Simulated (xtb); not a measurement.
CF3I, charge +1, doublet, geometry from GFN2-xTB (a state made from the parent by changing its charge; the spin is typed, not shown lowest); xtb with GFN2-xTB with ALPB(water).

The xtb input:
```
$ xtb mol.xyz --gfn 2 --chrg 1 --uhf 1 --alpb water --json

# file mol.xyz
5

F     -1.79775199     1.18889649    -0.24030352
C     -1.51379715    -0.03285996    -0.03914968
F     -1.79645323    -0.48453101     1.11405492
F     -1.73419829    -0.82002900    -1.01155405
I      1.07619650     0.02336097     0.02783249
```

The log (banner, timings and long lists left out):

```
   ID    Z sym.   atoms
    1    9 F      1, 3, 4
    2    6 C      2
    3   53 I      5

           -------------------------------------------------
          |                Calculation Setup                |
           -------------------------------------------------

           -------------------------------------------------
          |                 G F N 2 - x T B                 |
           -------------------------------------------------

      * Solvation model:               ALPB
        Solvent                        water
        Parameter file                 internal GFN2-xTB/ALPB
        Dielectric constant                8.0200E+01
        Reference state                gsolv [1 M gas/solution]
        Free energy shift                  1.0808E-03 Eh       6.7819E-01 kcal/mol
        Temperature                        2.9815E+02 K
        Density                            1.0000E+00 kg/L
        Solvent mass                       1.8000E+01 g/mol
        Interaction kernel             P16
        Born radius scaling (c1)           1.4744E+00
        Born radii integrator          GBOBC
        Born offset                        0.0000E+00 a0       0.0000E+00 AA
        H-bond correction              true
        Ion screening                  false
        Surface tension                    1.0000E-05 Eh       1.5569E+01 dyn/cm
        Grid points                               230 per atom

          ...................................................
          :                      SETUP                      :
          :.................................................:
          :  # basis functions                  26          :
          :  # atomic orbitals                  25          :
          :  # shells                           11          :
          :  # electrons                        31          :
          :  max. iterations                   250          :
          :  Hamiltonian                  GFN2-xTB          :
          :  restarted?                      false          :
          :  GBSA solvation                   true          :
          :  PC potential                    false          :
          :  electronic temp.          300.0000000     K    :
          :  accuracy                    1.0000000          :
          :  -> integral cutoff          0.2500000E+02      :
          :  -> integral neglect         0.1000000E-07      :
          :  -> SCF convergence          0.1000000E-05 Eh   :
          :  -> wf. convergence          0.1000000E-03 e    :
          :  Broyden damping             0.4000000          :
          :  net charge                          1          :
          :  unpaired electrons                  1          :
          ...................................................

 iter      E             dE          RMSdq      gap      omega  full diag
   1    -19.5313669 -0.195314E+02  0.114E+01    5.81       0.0  T
   2    -19.6579544 -0.126587E+00  0.519E+00    2.72       1.0  T
   3    -19.6727218 -0.147673E-01  0.499E+00    3.29       1.0  T
   4    -19.6723956  0.326155E-03  0.367E+00    3.15       1.0  T
   5    -19.6731320 -0.736420E-03  0.816E-01    3.34       1.0  T
   6    -19.6731615 -0.294454E-04  0.189E-01    3.38       1.0  T
   7    -19.6731720 -0.105085E-04  0.117E-01    3.37       1.0  T
   8    -19.6731765 -0.451283E-05  0.177E-01    3.36       1.0  T
   9    -19.6731769 -0.387482E-06  0.111E-01    3.36       1.0  T
  10    -19.6731771 -0.275328E-06  0.455E-03    3.36       9.8  T
  11    -19.6731771 -0.202292E-10  0.570E-03    3.36       7.8  T
  12    -19.6731771 -0.488118E-09  0.554E-05    3.36     807.2  T
  13    -19.6731771 -0.287770E-12  0.656E-05    3.36     681.4  T

   *** convergence criteria satisfied after 13 iterations ***

         :::::::::::::::::::::::::::::::::::::::::::::::::::::
         ::                     SUMMARY                     ::
         :::::::::::::::::::::::::::::::::::::::::::::::::::::
[...]
         :: total energy             -19.615094346998 Eh    ::
[...]
      -------------------------------------------------------------
         1        2.0000           -1.0158147             -27.6417
       ...           ...                  ...                  ...
         4        2.0000           -0.8792016             -23.9243
         5        2.0000           -0.7886812             -21.4611
         6        2.0000           -0.7599333             -20.6788
         7        2.0000           -0.7494962             -20.3948
         8        2.0000           -0.7494962             -20.3948
         9        2.0000           -0.6708449             -18.2546
        10        2.0000           -0.6708449             -18.2546
        11        2.0000           -0.6620825             -18.0162
        12        2.0000           -0.6620825             -18.0162
        13        2.0000           -0.6593083             -17.9407
        14        2.0000           -0.5783302             -15.7372
        15        1.5000           -0.5657483             -15.3948
        16        1.5000           -0.5657483             -15.3948 (HOMO)
        17                         -0.4421067             -12.0303 (LUMO)
        18                         -0.1573894              -4.2828
        19                         -0.1573894              -4.2828
        20                         -0.1437362              -3.9113
        21                         -0.1437362              -3.9113
        22                         -0.0414369              -1.1276
        23                          0.0438291               1.1926
        24                          0.1615114               4.3949
        25                          0.1615114               4.3949
      -------------------------------------------------------------
                  HL-Gap            0.1236416 Eh            3.3645 eV
             Fermi-level           -0.5348379 Eh          -14.5537 eV

     #   Z          covCN         q      C6AA      α(0)
     1   9 F        0.807    -0.006     9.409     3.623
     2   6 C        3.070     0.555    17.945     6.946
     3   9 F        0.807    -0.006     9.409     3.623
     4   9 F        0.807    -0.006     9.409     3.624
     5  53 I        0.766     0.462   339.377    31.804

 Mol. C6AA /au·bohr⁶  :        992.005470
 Mol. C8AA /au·bohr⁸  :      55490.423438
 Mol. α(0) /au        :         49.620042

Wiberg/Mayer (AO) data.
largest (>0.10) Wiberg bond orders for each atom

 ---------------------------------------------------------------------------
     #   Z sym  total        # sym  WBO       # sym  WBO       # sym  WBO
 ---------------------------------------------------------------------------
     1   9 F    1.377 --     2 C    1.135
     2   6 C    3.882 --     3 F    1.135     1 F    1.135     4 F    1.135
                             5 I    0.478
     3   9 F    1.377 --     2 C    1.135
     4   9 F    1.377 --     2 C    1.135
     5  53 I    0.766 --     2 C    0.478
 ---------------------------------------------------------------------------

Topologies differ in total number of bonds
Writing topology from bond orders to xtbtopo.mol

molecular dipole:
                 x           y           z       tot (Debye)
 q only:       -0.590      -0.013      -0.015
   full:       -0.368      -0.008      -0.010       0.937
molecular quadrupole (traceless):
                xx          xy          yy          xz          yz          zz
 q only:        6.303       0.205      -3.153       0.245       0.005      -3.151
  q+dip:        7.758       0.253      -3.880       0.301       0.007      -3.878
   full:        7.703       0.251      -3.853       0.299       0.006      -3.851

           -------------------------------------------------
          | TOTAL ENERGY              -19.615094346998 Eh   |
          | GRADIENT NORM               0.001302650969 Eh/α |
          | HOMO-LUMO GAP               3.364459957895 eV   |
           -------------------------------------------------

normal termination of xtb
```
